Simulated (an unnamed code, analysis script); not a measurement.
**VSe: exchange from canting in a field, by hand**

A field across the moments cants the two sublattices of VSe. Derive their coupling by hand from one field, and predict angle and energy at the next.

Main program and level: unnamed code; PBE with U = 3.2 eV on V d, PAW set soft_2.

The database entry behind the starting cell is an old determination (1939), so it need not match the best structure at ambient conditions.

### 1. Starting point

The structure is hexagonal, space group P6_3/mmc (No. 194). The conventional cell has a = 3.582 Å, b = 3.582 Å, c = 5.992 Å, α = 90.00°, β = 90.00°, γ = 120.00°. Nearest to V lie 6 Se at 2.55 Å. Nearest to Se lie 6 V at 2.55 Å. Farther neighbours and most contacts between anions are not listed.

The cell of this run holds 4 atoms, 2 of them with a starting moment; values «a cell» refer to the cell of the run in question.

### 2. One of the runs

Input file input.yaml:

```yaml
crystal:
  lattice:
    - [3.582, 0.0, 0.0]
    - [-1.791, 3.1021029964, 0.0]
    - [0.0, 0.0, 5.992]
  atoms:
    - { symbol: V, position: [0.0, 0.0, 0.0], spin: 2.42, spin_axis: [0.029987, 0.0, 0.99955] }
    - { symbol: V, position: [0.0, 0.0, 0.5], spin: 2.42, spin_axis: [0.029987, 0.0, -0.99955] }
    - { symbol: Se, position: [0.3333333333, 0.6666666667, 0.25] }
    - { symbol: Se, position: [0.6666666667, 0.3333333333, 0.75] }
kpoints:
  mp_grid: { grid: [5, 5, 3] }
hamiltonian:
  xc: pbe
  hubbard: { sites: [{ species: V, l: d, u_eff: 3.2 }] }
  noncollinear_xc: spin_density_matrix_gradient
scf:
  occupations: { method: fermi_dirac, width: 0.05 }
  max_iter: 120
  convergence: { dr2_threshold: 1.0e-09 }
basis:
  ecutwfc: 420.0
magnetization:
  noncollinear: true
  magnetic_field: [100.0, 0.0, 0.0]
```

On the command line:

```
> dft run input.yaml --threads 1 --pin off --max-ram 2048MiB --backend cpu --events-out ev --progress --plain --runs-dir out
```

Numbers of over 12 decimals in the logs are rounded to 6 here.

What it wrote:

```text
V: projections on atomic orbitals take those of the free atom [Ne] 3s2 3p6 3d3 4s2, of charge +0.00 (hamiltonian.pseudopotentials.projection_atoms); the dataset's partial waves leave at most 5.8e-7 of an orbital's norm unspanned inside its sphere
[...]
Σ components = -16761.443470   (vs F -16761.443470, Δ=0.00e0)
--- Hubbard shell moments (per corrected site; Tr N, ν in electrons; μ in μ_B) ---
  shell 0: Tr N=3.8454  μ_S=(+0.3914, +0.0000, +2.8511)  μ_L=(+0.0000, -0.0000, +0.0000)  μ=(+0.3914, +0.0000, +2.8511)  ν=0.0301 along (+0.134, +0.000, +0.991)
  shell 1: Tr N=3.8454  μ_S=(+0.3914, +0.0000, -2.8511)  μ_L=(+0.0000, -0.0000, -0.0000)  μ=(+0.3914, +0.0000, -2.8511)  ν=0.0301 along (+0.134, +0.000, -0.991)
Occupation matrices written to <dir>
[key lines of the parts left out:]
SCF converged after 24 iterations
Magnetization: |M| = 0.7831 μB,  M = (+0.7831, +0.0000, +0.0000) μB
Free energy (F): -16761.443470 eV
Fermi energy:    14.596242 eV
```

Wall time 3 min (1 thread of Arm Neoverse N1, shared host); peak memory 0.54 GiB.

### 3. The results

The cell holds 2 magnetic atoms in two opposed sublattices. The runs differ in the field along x, and energies include the Zeeman term.

| B (T) | canting φ (°) | M_x (μB a cell) | E − E(100 T) (meV a cell) |
| --- | --- | --- | --- |
| 100 | 7.82 | 0.783 | 0.00 |
| 300 | ? | ? | ? |
| 1000 | 48.30 | 4.335 | -155.60 |

Wanted: canting and energy at 300 T.

### 4. The model

Let both sublattices cant by φ towards the field, so e_A·e_B = −cos 2φ. With E = −Σ J e·e over ordered pairs and J_AB < 0 the sum of one atom's couplings to the other sublattice, the energy an atom is −|J_AB| cos 2φ − μ B sin φ, up to a constant. Setting its slope to zero gives sin φ = μB/(4|J_AB|). The moment that turns with an atom is μ = M_x/(n sin φ) = 0.783/(2 × 0.1360) = 2.88 μB, and one μB·T is 0.05788 meV. So |J_AB| = 2.88 × 100 × 0.05788/(4 × 0.1360) = 30.6 meV.

Since sin φ is proportional to B, at 300 T sin φ = 0.1360 × 300/100 = 0.4080, or φ = 24.1°. Saturation comes at B = 100/0.1360 = 735 T.

Below saturation M_x = χB with χ = 0.783/100 μB/T, and dE/dB = −M_x gives E = −½χB². Between the two fields that is −½ × 0.783/100 × (300² − 100²) × 0.05788 = -18.1 meV.

### 5. Outcome

- |J_AB|: 30.6 meV
- saturation field of the model: 735 T
- predicted at 300 T: 24.1°, -18.1 meV
- computed at 300 T: 21.3°, -17.1 meV

**Reading.** The model predicts 24.1° and -18.1 meV, and the run gave 21.3° and -17.1 meV. At 1000 T, over the model's saturation field, the run gave 48.3°. The site moment inside the sphere is 2.42 μB, against μ = 2.88 μB for all that turns with the atom. In this model the parallel state lies 2|J_AB| = 61.3 meV an atom above the opposed one. Spin–orbit coupling is switched off, so there is no anisotropy, and the real order can need a larger cell.

[Logs and program files are shortened in this print: banners, set-up blocks, solver, clock and traceback lines can be left out without a mark of their own.]

[Logs are printed without paths, hosts, clocks, repeated set-up lines and the standing remarks that a program may print on its own settings, such as how far it seeks lower states.]

[Hosts, paths, dates, database ids (printed as entryN), source tags and the programs' standing remarks are cut or masked in the printed files.]
